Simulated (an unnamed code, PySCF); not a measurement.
C₂H₃BO₃, SMILES O=C1COB1O. Atoms are numbered in the order given.

```xyz
9

O      1.3118    -1.5975     0.0000
C      0.4268    -0.7931     0.0000
C     -1.1093    -0.9200     0.0000
O     -1.2684     0.5160     0.0000
B      0.0730     0.7983     0.0000
O      0.6273     2.0159     0.0000
H     -1.5418    -1.3826     0.9027
H     -1.5418    -1.3826    -0.9027
H      1.5891     1.9959     0.0000
```

Geometry: PBE0-D3(BJ)/def2-SVP. The structure was generated by enumeration, and PubChem lists no compound with its InChIKey, so it may never have been made. The values are those of a single conformer.

Two levels are set side by side: PBE-D3(BJ)/def2-SVP (unnamed code) and PBE0-D3(BJ)/def2-SVP (unnamed code). Each level has its own optimised geometry; the coordinates shown are those of the second. Frequencies come from the Hessian of PySCF at each geometry. Differences are taken from unrounded values.

```json
[
 {"quantity": "mean bond length (Å)", "PBE0-D3(BJ)": "1.299", "PBE-D3(BJ)": "1.311", "PBE-D3(BJ) minus PBE0-D3(BJ)": "0.012"},
 {"quantity": "bond O1–C2 (Å)", "PBE0-D3(BJ)": "1.196", "PBE-D3(BJ)": "1.209", "PBE-D3(BJ) minus PBE0-D3(BJ)": "0.013"},
 {"quantity": "bond C2–C3 (Å)", "PBE0-D3(BJ)": "1.541", "PBE-D3(BJ)": "1.557", "PBE-D3(BJ) minus PBE0-D3(BJ)": "0.015"},
 {"quantity": "bond C2–B5 (Å)", "PBE0-D3(BJ)": "1.630", "PBE-D3(BJ)": "1.637", "PBE-D3(BJ) minus PBE0-D3(BJ)": "0.007"},
 {"quantity": "bond C3–O4 (Å)", "PBE0-D3(BJ)": "1.445", "PBE-D3(BJ)": "1.464", "PBE-D3(BJ) minus PBE0-D3(BJ)": "0.019"},
 {"quantity": "bond O4–B5 (Å)", "PBE0-D3(BJ)": "1.371", "PBE-D3(BJ)": "1.385", "PBE-D3(BJ) minus PBE0-D3(BJ)": "0.014"},
 {"quantity": "bond B5–O6 (Å)", "PBE0-D3(BJ)": "1.338", "PBE-D3(BJ)": "1.351", "PBE-D3(BJ) minus PBE0-D3(BJ)": "0.013"},
 {"quantity": "bond C3–H7 (Å)", "PBE0-D3(BJ)": "1.103", "PBE-D3(BJ)": "1.112", "PBE-D3(BJ) minus PBE0-D3(BJ)": "0.009"},
 {"quantity": "bond C3–H8 (Å)", "PBE0-D3(BJ)": "1.103", "PBE-D3(BJ)": "1.112", "PBE-D3(BJ) minus PBE0-D3(BJ)": "0.009"},
 {"quantity": "bond O6–H9 (Å)", "PBE0-D3(BJ)": "0.962", "PBE-D3(BJ)": "0.973", "PBE-D3(BJ) minus PBE0-D3(BJ)": "0.011"},
 {"quantity": "highest harmonic wavenumber (cm⁻¹)", "PBE0-D3(BJ)": "3931", "PBE-D3(BJ)": "3768", "PBE-D3(BJ) minus PBE0-D3(BJ)": "-163"},
 {"quantity": "mean harmonic wavenumber (cm⁻¹)", "PBE0-D3(BJ)": "1259", "PBE-D3(BJ)": "1206", "PBE-D3(BJ) minus PBE0-D3(BJ)": "-53"},
 {"quantity": "zero-point energy (kcal/mol)", "PBE0-D3(BJ)": "37.81", "PBE-D3(BJ)": "36.22", "PBE-D3(BJ) minus PBE0-D3(BJ)": "-1.59"}
]
```

GGA bonds tend to be longer and softer than those of functionals with exact exchange. Differences between two approximate levels are no errors against the true value.
